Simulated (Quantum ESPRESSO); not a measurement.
## Electric field gradients in K₃AsF₆ (changed cell)

```
K3AsF6
1.0
    0.00000     4.62970     4.49218
    4.62970     0.00000     4.49218
    4.62970     4.62970     0.00000
K As F
3 1 6
Direct
  0.25000   0.25000   0.25000
  0.75000   0.75000   0.75000
  0.50000   0.50000   0.50000
  0.00000   0.00000   0.00000
  0.22687   0.22687   0.77313
  0.77313   0.77313   0.22687
  0.77547   0.22453   0.22453
  0.22453   0.77547   0.77547
  0.22453   0.77547   0.22453
  0.77547   0.22453   0.77547
```
The cell was made here from a computed Materials Project entry: strained by -2 % along the cube axis and by +1 % across it, atoms relaxed (PBE without dispersion, pw.x of a modified build of Quantum ESPRESSO, symmetry kept). The parent is K3AsF6 in Fm-3m; whether this form has been observed was not checked. Stability against distortions was not tested.

Computed: field gradients by the PAW reconstruction of the field gradient on a scalar-relativistic PBE ground state (Quantum ESPRESSO, JTH datasets), 22.5 Ha, k-mesh 4×4×4 through Γ.

```json
[
 {"site": "K1 (atoms 1, 2)", "site symmetry": "-4m2", "Vzz (10²¹ V/m²)": "under 0.2", "η_Q": "–", "∣C_Q∣ (MHz)": "under 0.27 (³⁹K)"},
 {"site": "K2 (atom 3)", "site symmetry": "4/mmm", "Vzz (10²¹ V/m²)": "-1.21", "η_Q": "0.00", "∣C_Q∣ (MHz)": "1.71 (³⁹K)"},
 {"site": "As (atom 4)", "site symmetry": "4/mmm", "Vzz (10²¹ V/m²)": "-1.41", "η_Q": "0.00", "∣C_Q∣ (MHz)": "10.7 (⁷⁵As)"},
 {"site": "F1 (atoms 5, 6)", "site symmetry": "4mm", "Vzz (10²¹ V/m²)": "6.29", "η_Q": "0.00", "∣C_Q∣ (MHz)": "–"},
 {"site": "F2 (atoms 7, 8, 9, 10)", "site symmetry": "m2m", "Vzz (10²¹ V/m²)": "6.55", "η_Q": "0.06", "∣C_Q∣ (MHz)": "–"}
]
```

Quadrupole moments taken as inputs (sizes, barn, from the tables of PySCF and pymatgen): ³⁹K 0.0585, ⁷⁵As 0.314.

Principal values are ordered |Vxx| ≤ |Vyy| ≤ |Vzz|, η = (Vxx − Vyy)/Vzz, and C_Q = eQVzz/h is given by its size. Cores are frozen. Against all-electron runs on small test molecules, this scheme's |Vzz| missed by +10 % on K, −8 % on As, −6 to +4 % (−29 % in KF) on F. Static lattice: thermal averaging is not included.
